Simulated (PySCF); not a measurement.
Gas-phase reaction: 3 CH2F2 + 2 C4H10 (isobutane) = 3 CH2CF2 + 5 CH4

Computed with PySCF and rigid-rotor harmonic-oscillator thermochemistry at 1 bar. † marks an energy on the PBE0/def2-TZVP geometry and frequencies. MP2 freezes the core. All species are closed-shell singlets. MP2 isn't extrapolated to the basis-set limit.

LDA/def2-TZVP† gives ΔH°(298 K) = 245 kJ.

Question: What do r2SCAN/def2-TZVP†, M06-2X/def2-TZVP†, MP2/def2-TZVPP† give?

Answer: r2SCAN/def2-TZVP†: 164 kJ; M06-2X/def2-TZVP†: 197 kJ; MP2/def2-TZVPP†: 226 kJ. For scale, ΔH°(298 K) is 245 kJ at this level, 187 kJ at ωB97M-V/def2-TZVP†, and runs from 68 to 263 kJ over the 18 levels computed.
